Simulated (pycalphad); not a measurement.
Source of the numbers: pycalphad with the COST 507 light-alloy database (1999); pressure 1 atm. The data set is of 1999 and partly superseded. Kinetics are ignored, which matters at the lower temperatures.

Problem. How does the equilibrium phase assembly of Fe-64.6Mn (at.%) change on cooling from 1777 °C to 257 °C?

Solution. 
```json
[
 {"T (°C)": "1279.9", "phases above": "liquid", "phases below": "fcc + liquid"},
 {"T (°C)": "1269.5", "phases above": "fcc + liquid", "phases below": "fcc"},
 {"T (°C)": "847.5", "phases above": "fcc", "phases below": "β-Mn + fcc"},
 {"T (°C)": "700.1", "phases above": "β-Mn + fcc", "phases below": "α-Mn + fcc"}
]
```
Changes were sought between steps of 40 K, so a narrower field can be missed.
